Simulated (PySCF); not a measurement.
PySCF input:

```python
from pyscf import gto, scf, mp, cc as ccmod

mol = gto.M(
    atom='''
    Si   -0.00000000   -0.00000000   -1.15618668
    Si    0.00000000    0.00000000    0.97977660
    H     0.00000000    0.00000000    2.46974113
    ''',
    basis='cc-pvdz',
    charge=0,
    spin=1,
    symmetry='C2v',
    verbose=4,
)

mf = scf.UHF(mol)
mf.conv_tol = 1e-10
mf.max_cycle = 100
mf.kernel()
mp2 = mp.MP2(mf, frozen=10).run()
cc = ccmod.CCSD(mf, frozen=10)
cc.max_cycle = 100
cc.kernel()
et = cc.ccsd_t()
print(f'E(CCSD(T)) = {cc.e_tot + et:.9f}')
```

Q: Predict the final energy.

A: -578.52341 Eh (CCSD(T)/cc-pVDZ).

It need not be the lowest isomer of its formula.
